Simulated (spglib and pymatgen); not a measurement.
YB4W: one structure

Space group Pbam (No. 55); a = 6.0468 Å, b = 11.6856 Å, c = 3.6306 Å, α = β = γ = 90.00°

```json
[
 {"atom": "Y", "site": "4g", "symmetry": "..m", "x": "0.1269", "y": "0.1498", "z": "0.0000"},
 {"atom": "B", "site": "4h", "symmetry": "..m", "x": "0.2865", "y": "0.3136", "z": "0.5000"},
 {"atom": "B", "site": "4h", "symmetry": "..m", "x": "0.3664", "y": "0.4678", "z": "0.5000"},
 {"atom": "B", "site": "4h", "symmetry": "..m", "x": "0.3860", "y": "0.0472", "z": "0.5000"},
 {"atom": "B", "site": "4h", "symmetry": "..m", "x": "0.4759", "y": "0.1931", "z": "0.5000"},
 {"atom": "W", "site": "4g", "symmetry": "..m", "x": "0.1305", "y": "0.4158", "z": "0.0000"}
]
```

### Question
Compute the powder pattern for Cu Kα radiation (λ = 1.54184 Å).

### Answer
Simulated powder pattern, Cu Kα, λ = 1.54184 Å (kinematic, ideal powder, no thermal factors, no anomalous dispersion; the 30 strongest lines at most, above 1 %, up to 2θ = 90°):

```csv
2θ (°),I/Imax (%),hkl
15.16,22,(020)
16.51,48,(110)
21.14,18,(120)
24.52,100,(001)
29.70,21,(111)
30.54,50,(210)
30.60,26,(040)
34.08,33,(140)
36.97,10,(131)
37.66,50,(230)
39.55,64,(211)
39.60,33,(041)
41.42,11,(150)
42.44,44,(141)
45.46,68,(231)
48.72,15,(151)
50.26,24,(002)
57.25,11,(170)
59.96,16,(212)
61.32,11,(400)
61.45,9.8,(341)
62.13,12,(142)
63.21,14,(171)
64.47,22,(232)
67.06,16,(401)
71.32,13,(181)
75.50,9.7,(441)
79.00,9.9,(371)
83.16,9.7,(402)
87.15,14,(182)+(213)
```

Coordinates from mp-1190755 of the Materials Project (computed, not measured). Analysis: spglib and pymatgen, 0.01 Å.
